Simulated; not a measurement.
# Mo(100) with 4 layers of random Mo-V, 2x2: scattering by chemical disorder, part 2 of 2

Wanted: resistance against the alloy's length, first Mo(100) with 4 layers of random Mo-V, 2x2.

unnamed code; plane-wave DFT, PBE, PAW files; ballistic transport by layer matching (Landauer), zero bias; PAW set soft_1.

So far. Step 3 (With 8 alloy layers): Over the solved energies the transmission per spin lies between 3.40 and 3.52, out of 6.70 channels of the lead on average (up to 6.84).

## 4. With 12 alloy layers

In 12 layers a share of 0.75 of the sites is given to V at random. A fresh draw is used; the growth of the resistance with length is what counts.

System of this step: Mo(100) with 12 layers of random Mo-V, 2x2. The cell holds 88 atoms: 52 Mo and 36 V. Its edges and angles: a = 6.294 Å, b = 6.294 Å, c = 34.617 Å, α = 90.0°, β = 90.0°, γ = 90.0°. It derives from Mo. Regions: lead, 40 atoms (40 Mo); scattering region, 48 atoms (36 V and 12 Mo). The structure is stacked along c, and the current runs across the ab planes.

input.yaml reads:

```yaml
crystal:
  lattice:
    - [6.294, 0.0, 0.0]
    - [0.0, 6.294, 0.0]
    - [0.0, 0.0, 34.617]
  atoms:
    - { symbol: Mo, position: [0.0, 0.0, 0.0227272727] }
    - { symbol: Mo, position: [0.0, 0.5, 0.0227272727] }
    - { symbol: Mo, position: [0.5, 0.0, 0.0227272727] }
    - { symbol: Mo, position: [0.5, 0.5, 0.0227272727] }
    - { symbol: Mo, position: [0.25, 0.25, 0.0681818182] }
    - { symbol: Mo, position: [0.25, 0.75, 0.0681818182] }
    - { symbol: Mo, position: [0.75, 0.25, 0.0681818182] }
    - { symbol: Mo, position: [0.75, 0.75, 0.0681818182] }
    - { symbol: Mo, position: [0.0, 0.0, 0.1136363636] }
    - { symbol: Mo, position: [0.0, 0.5, 0.1136363636] }
    - { symbol: Mo, position: [0.5, 0.0, 0.1136363636] }
    - { symbol: Mo, position: [0.5, 0.5, 0.1136363636] }
    - { symbol: Mo, position: [0.25, 0.25, 0.1590909091] }
    - { symbol: Mo, position: [0.25, 0.75, 0.1590909091] }
    - { symbol: Mo, position: [0.75, 0.25, 0.1590909091] }
    - { symbol: Mo, position: [0.75, 0.75, 0.1590909091] }
    - { symbol: Mo, position: [0.0, 0.0, 0.2045454545] }
    - { symbol: Mo, position: [0.0, 0.5, 0.2045454545] }
    - { symbol: Mo, position: [0.5, 0.0, 0.2045454545] }
    - { symbol: Mo, position: [0.5, 0.5, 0.2045454545] }
    - { symbol: V, position: [0.25, 0.25, 0.25] }
    - { symbol: V, position: [0.25, 0.75, 0.25] }
    - { symbol: V, position: [0.75, 0.25, 0.25] }
    - { symbol: V, position: [0.75, 0.75, 0.25] }
    - { symbol: V, position: [0.0, 0.0, 0.2954545455] }
    - { symbol: V, position: [0.0, 0.5, 0.2954545455] }
    - { symbol: Mo, position: [0.5, 0.0, 0.2954545455] }
    - { symbol: V, position: [0.5, 0.5, 0.2954545455] }
    - { symbol: V, position: [0.25, 0.25, 0.3409090909] }
    - { symbol: V, position: [0.25, 0.75, 0.3409090909] }
    - { symbol: V, position: [0.75, 0.25, 0.3409090909] }
    - { symbol: V, position: [0.75, 0.75, 0.3409090909] }
    - { symbol: V, position: [0.0, 0.0, 0.3863636364] }
    - { symbol: Mo, position: [0.0, 0.5, 0.3863636364] }
    - { symbol: V, position: [0.5, 0.0, 0.3863636364] }
    - { symbol: V, position: [0.5, 0.5, 0.3863636364] }
    - { symbol: V, position: [0.25, 0.25, 0.4318181818] }
    - { symbol: V, position: [0.25, 0.75, 0.4318181818] }
    - { symbol: V, position: [0.75, 0.25, 0.4318181818] }
    - { symbol: V, position: [0.75, 0.75, 0.4318181818] }
    - { symbol: V, position: [0.0, 0.0, 0.4772727273] }
    - { symbol: V, position: [0.0, 0.5, 0.4772727273] }
    - { symbol: V, position: [0.5, 0.0, 0.4772727273] }
    - { symbol: Mo, position: [0.5, 0.5, 0.4772727273] }
    - { symbol: Mo, position: [0.25, 0.25, 0.5227272727] }
    - { symbol: V, position: [0.25, 0.75, 0.5227272727] }
    - { symbol: Mo, position: [0.75, 0.25, 0.5227272727] }
    - { symbol: Mo, position: [0.75, 0.75, 0.5227272727] }
    - { symbol: V, position: [0.0, 0.0, 0.5681818182] }
    - { symbol: V, position: [0.0, 0.5, 0.5681818182] }
    - { symbol: V, position: [0.5, 0.0, 0.5681818182] }
    - { symbol: V, position: [0.5, 0.5, 0.5681818182] }
    - { symbol: V, position: [0.25, 0.25, 0.6136363636] }
    - { symbol: V, position: [0.25, 0.75, 0.6136363636] }
    - { symbol: V, position: [0.75, 0.25, 0.6136363636] }
    - { symbol: V, position: [0.75, 0.75, 0.6136363636] }
    - { symbol: Mo, position: [0.0, 0.0, 0.6590909091] }
    - { symbol: Mo, position: [0.0, 0.5, 0.6590909091] }
    - { symbol: V, position: [0.5, 0.0, 0.6590909091] }
    - { symbol: Mo, position: [0.5, 0.5, 0.6590909091] }
    - { symbol: V, position: [0.25, 0.25, 0.7045454545] }
    - { symbol: Mo, position: [0.25, 0.75, 0.7045454545] }
    - { symbol: V, position: [0.75, 0.25, 0.7045454545] }
    - { symbol: V, position: [0.75, 0.75, 0.7045454545] }
    - { symbol: Mo, position: [0.0, 0.0, 0.75] }
    - { symbol: V, position: [0.0, 0.5, 0.75] }
    - { symbol: Mo, position: [0.5, 0.0, 0.75] }
    - { symbol: V, position: [0.5, 0.5, 0.75] }
    - { symbol: Mo, position: [0.25, 0.25, 0.7954545455] }
    - { symbol: Mo, position: [0.25, 0.75, 0.7954545455] }
    - { symbol: Mo, position: [0.75, 0.25, 0.7954545455] }
    - { symbol: Mo, position: [0.75, 0.75, 0.7954545455] }
    - { symbol: Mo, position: [0.0, 0.0, 0.8409090909] }
    - { symbol: Mo, position: [0.0, 0.5, 0.8409090909] }
    - { symbol: Mo, position: [0.5, 0.0, 0.8409090909] }
    - { symbol: Mo, position: [0.5, 0.5, 0.8409090909] }
    - { symbol: Mo, position: [0.25, 0.25, 0.8863636364] }
    - { symbol: Mo, position: [0.25, 0.75, 0.8863636364] }
    - { symbol: Mo, position: [0.75, 0.25, 0.8863636364] }
    - { symbol: Mo, position: [0.75, 0.75, 0.8863636364] }
    - { symbol: Mo, position: [0.0, 0.0, 0.9318181818] }
    - { symbol: Mo, position: [0.0, 0.5, 0.9318181818] }
    - { symbol: Mo, position: [0.5, 0.0, 0.9318181818] }
    - { symbol: Mo, position: [0.5, 0.5, 0.9318181818] }
    - { symbol: Mo, position: [0.25, 0.25, 0.9772727273] }
    - { symbol: Mo, position: [0.25, 0.75, 0.9772727273] }
    - { symbol: Mo, position: [0.75, 0.25, 0.9772727273] }
    - { symbol: Mo, position: [0.75, 0.75, 0.9772727273] }
kpoints:
  mp_grid: { grid: [4, 4, 1] }
hamiltonian:
  xc: pbe
  pseudopotentials: { kind: paw, paw: { folder: soft_1 } }
scf:
  occupations: { method: fermi_dirac, width: 0.1 }
output:
  transmission: { leads: [[0, 4]], kmesh: [8, 8], e_range: [-0.05, 0.05], de: 0.05 }
  write_potential: true
  write_density: true
  volumetric_format: npy
```

Started as:

```console
dft run input.yaml --threads 4 --pin off --max-ram 15360MiB --backend cpu --events-out ev --progress --plain --runs-dir out
```

Numbers of over 12 decimals in the logs are rounded to 6 here.

What it wrote:

```text
[...]
Crystal: 88 atoms, lattice volume = 1371.333 Å³
Basis set: ecut = 420 eV, 26839 PW (Γ)
Bands: 718, of which v1, the nominal top of the filled ones, is band 598 counted from 1 (597 counted from 0)
Symmetry: 1 space group operations
[...]
k-points: 10 of 16 (time reversal used)
[...]
SCF iter   1: F=—  HF=-362836.379610 eV  |F-HF|=—  |Δ(HF+E_count)|=         —  Δρ=3.45e-1  dr2=4.52e4  ethr=3.10e-3  ⟨swp⟩=7.3  Hψ=26504  notcnv=0
[...]
SCF iter  13: F=-362563.089339 eV  HF=-362563.089339 eV  |F-HF|=1.20e-8  |Δ(HF+E_count)|=   1.09e-8  Δρ=5.52e-7  dr2=1.31e-8  ethr=8.36e-12  ⟨swp⟩=11.1  Hψ=26541  notcnv=0
SCF 1 converged in 13 iterations: F = -362563.089339 eV  dr2 = 1.31e-8
[...]
transmission: 213 of 2108 steps passed
transmission: 423 of 2108 steps passed
[...]
transmission: 2108 of 2108 steps passed
SCF converged after 13 iterations
Free energy (F): -362563.089339 eV
[...]
Internal energy: -362560.104283 eV  (E = F + TS)
E sigma→0 (E₀):  -362561.596811 eV
Entropy (-TS):   -2.985056 eV (-33.921 meV/atom)
Fermi energy:    18.108889 eV
[...]
--- Band table (eV; the first three rows and the last of 10) ---
  k-point 0: bands = [... 594 lower, 18.3647, 18.3701, 18.3767, 18.3924, 18.4155, 18.4278, 18.4404, 18.4465, ... 116 higher]
  k-point 1: bands = [... 594 lower, 18.2276, 18.2341, 18.2430, 18.2569, 18.2680, 18.2709, 18.2930, 18.3041, ... 116 higher]
  k-point 2: bands = [... 594 lower, 17.9487, 17.9947, 18.0000, 18.0138, 18.0234, 18.0489, 18.0580, 18.0773, ... 116 higher]
  k-point 9: bands = [... 594 lower, 17.6075, 17.6149, 17.6206, 17.6228, 17.6441, 17.6511, 17.6539, 17.6608, ... 116 higher]
--- Transmission ---
  basis      : 349 plane waves across, 62 finite elements along
  points     : 34, standing for a mesh of 8 x 8
[...]
channels       : 6.531250e0 a spin
[...]
slowest decay  : 0.0486 /Å at (0.5000, 0.3750)
  junction   : crystal 0 to crystal 0, 0.70 to 33.74 Å
    transmission   : 3.042081e0 a spin
[...]
```

Wall time 35 min (4 threads of Arm Neoverse V1, shared host); peak memory 8.1 GiB.

Numbers from this step:

* free energy: -362563.0893 eV
* energy at zero smearing: -362561.5968 eV
* Fermi energy: 18.11 eV
* transmission per spin nearest the Fermi level: 3.042
* open channels per spin nearest the Fermi level: 6.531
* step of the lead's potential: 3.7 meV

Per spin. The transmission, zone mean by energy, zero at the Fermi level:

```
energy (eV)  transmission, zone mean
    -0.0500                     3.01
     0.0000                     3.04
     0.0500                     2.95
```

Over the solved energies the transmission per spin lies between 2.95 and 3.04, out of 6.66 channels of the lead on average (up to 6.84).

## 5. Resistance against length

This step: plane-wave DFT, PBE, PAW files; ballistic transport by layer matching (Landauer), zero bias; residual resistivity from the slope of the area resistance, atoms on the host's lattice; PAW set soft_1.

Numbers from this step:

| Property | Result |
| --- | --- |
| resistivity | 26.45 µΩ cm |
| intercept | 0.4191 fΩ m² |
| scatter about the fit | 0.02573 fΩ m² |

Resistance, by row:

```
run  length (Å)      T  channels N  RA (fΩ m²)
 n4       6.294  3.733       6.677      0.6037
 n8       12.59  3.457       6.698      0.7156
n12       18.88  2.999       6.656      0.9367
```

Area resistance against length of the alloy:

```
length of the alloy (Å)  area resistance (fΩ m²)
                   6.29                    0.604
                  12.59                    0.716
                  18.88                    0.937
```

The area resistance goes from 0.60 to 0.94 fΩ m² between 6.3 and 18.9 Å, a slope of 26 µΩ cm.

By hand from the end points: (0.9367 − 0.6037) fΩ m² / (18.88 − 6.29) Å = 26 µΩ cm, since 1 fΩ m² per Å is 1000 µΩ cm.

## 6. Results

| Property | Result |
| --- | --- |
| resistivity from the slope | 26.4 µΩ cm |
| area resistance over 6.29 Å | 0.604 fΩ m² |
| area resistance over 12.6 Å | 0.716 fΩ m² |
| area resistance over 18.9 Å | 0.937 fΩ m² |

The slope gives 26 µΩ cm. The points scatter by 0.026 fΩ m² about the line, with one random draw a length in a 2x2 cell, so the slope is a rough value. Read with a model of isotropic scattering on a spherical Fermi surface and the lead's 1.3×10¹⁵ S/m², this slope means a mean free path near 23 Å (a rough figure, since the alloy's own channel count differs); over these lengths the model's slope is 1.05 times its bulk resistivity, which would be 25 µΩ cm. The atoms sit on the host's lattice, so scattering by size misfit is left out.

[Logs are printed without paths, hosts, clocks, repeated set-up lines and the standing remarks that a program may print on its own settings, such as how far it seeks lower states.]

[Hosts, paths, dates, database ids (printed as entryN), source tags and the programs' standing remarks are cut or masked in the printed files.]
